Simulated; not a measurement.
A set of related cells and their band gap.

Cell A: MnO (R-3m), 4 atoms in the cell; spin state with PBE: moments up on 1 and down on 1 atoms, net moment 0.0 μB a cell, k-point mesh 12×12×12 on the run's own vectors.
```xyz
4
Lattice="-1.5919 2.7572 0.0000 -3.1838 0.0000 0.0000 -1.5919 0.9191 4.9649" Properties=species:S:1:pos:R:3 pbc="T T T"
Mn    -3.1838     3.6763     4.9649
O     -1.5919     0.9191     1.2412
Mn    -3.1838     1.8382     2.4824
O     -4.7757     2.7572     3.7237
```
Directions of the spins with PBE, in the order of the atoms (0 for none): + 0 - 0.

Cell B: MnO (I4/mmm), 4 atoms in the cell; spin state with PBE: moments up on 1 and down on 1 atoms, net moment 0.0 μB a cell, k-point mesh 10×10×8 on the run's own vectors.
```yaml
crystal:
  lattice:
    - [3.17127, 0.00000, 0.00000]
    - [0.00000, 3.17127, 0.00000]
    - [0.00000, 0.00000, 4.37473]
  atoms:
    - { symbol: Mn, position: [0.00000, 0.00000, 0.00000] }
    - { symbol: O, position: [0.50000, 0.50000, 0.00000] }
    - { symbol: Mn, position: [0.50000, 0.50000, 0.50000] }
    - { symbol: O, position: [0.00000, 0.00000, 0.50000] }
```
Directions of the spins with PBE, in the order of the atoms (0 for none): + 0 - 0.

Plane-wave PAW calculations with the program, its PAW set soft_1, cutoff 420 eV, 500 eV for r2SCAN. The structures are at rest with PBE; other levels are single points on them. Neutral cells; Fermi-Dirac smearing of at most 0.05 eV in the solids, energies taken to zero width. The lattices are those relaxed with PBE, so at other levels the solids can be strained, which adds to the spread. No Hubbard U is applied. Spin states are those reached from the starting moments, not proven ground states. A dispersion term ran beside these levels; it doesn't touch the electrons. Gaps are highest filled to lowest empty Kohn-Sham level on the run's k-point mesh, states of defects and surfaces included; edges off the mesh make the true gap smaller, and under 0.08 eV counts as none; a gap is called direct where the least direct separation is within 0.02 eV of it.

Predict the band gap (eV) of each cell with r2SCAN.


```csv
system,r2SCAN
A,1.66
B,0.46
```

With r2SCAN the value of A exceeds that of B by 1.2 eV.

And at the other levels?


```
cell   PBE
----  ----
A     0.85
B     none
```

With PBE the value of A exceeds that of B by 0.85 eV.
